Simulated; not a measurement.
This concerns the formation energy of GaP (distorted zinc blende, Imm2) from the elements. Reaction: P (black phosphorus) + Ga (Cmce) → GaP (distorted zinc blende). Negative: the products are lower in energy. The value is per atom of the solid.

GaP (distorted zinc blende, Imm2), 4 atoms in the cell, strained: lattice held at the given values, k-point mesh 6×8×8 on the run's own vectors.
```xyz
4
Lattice="5.4410 0.0000 0.0000 0.0000 3.8474 0.0000 0.0000 0.0000 3.8615" Properties=species:S:1:pos:R:3 pbc="T T T"
Ga    -0.0014     0.0000     0.0000
P      1.3617     1.9237     0.0000
Ga     2.7191     1.9237     1.9308
P      4.0822     3.8474     1.9308
```

P (black phosphorus, Cmce), 4 atoms in the cell, k-point mesh 10×8×10 on the run's own vectors. Conventional cell: a = 3.323 Å, b = 10.191 Å, c = 4.158 Å, α = β = γ = 90.00°.

Ga (Cmce), 4 atoms in the cell, k-point mesh 16×16×14 on the run's own vectors. Conventional cell: a = 4.513 Å, b = 7.630 Å, c = 4.507 Å, α = β = γ = 90.00°.

Plane-wave PAW calculations with the program, its PAW set soft_1, cutoff 420 eV, 500 eV for r2SCAN. The structures are at rest with PBE+D3(BJ), within the held lattices; other levels are single points on them. HSE06 runs on coarser k-point meshes, mended by the PBE difference between the two meshes. Some cells are metallic or hold partly filled levels, where a hybrid on a coarse mesh is less sure. Neutral cells; Fermi-Dirac smearing of at most 0.10 eV in the solids, energies taken to zero width. The lattices are those relaxed with PBE+D3(BJ) or held as stated, so at other levels the solids can be strained, which adds to the spread. A dispersion term (D3(BJ), or D4 for r2SCAN) was computed beside these levels and is taken off wherever the name lacks it. No zero-point or thermal terms.

### Question
Give the value at the level r2SCAN.

### Answer
-0.55 eV/atom, for P (black phosphorus) + Ga (Cmce) → GaP (distorted zinc blende).

### Question
How does the value move with the functional?

### Answer
| Functional | value (eV/atom) | less r2SCAN |
|---|---|---|
| PBE+D3(BJ) | -0.42 | 0.13 |
| r2SCAN+D4 | -0.54 | 0.01 |
| HSE06 | -0.54 | 0.01 |

The levels span 0.13 eV/atom, from r2SCAN (-0.55) to PBE+D3(BJ) (-0.42).
